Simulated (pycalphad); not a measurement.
All values are pycalphad results on the COST 507 light-alloy database (1999) (1 atm), not direct measurements. The database dates from 1999; later assessments differ in places, in temperatures and in the compounds included. Amounts are mole fractions of atoms.

Give the equilibrium state of Mg-0.5Mn (at.%) at 327 °C.

hcp, fraction 0.996, with 0.07 Mn at.%; α-Mn, fraction 0.004, with >99.99 Mn at.%.
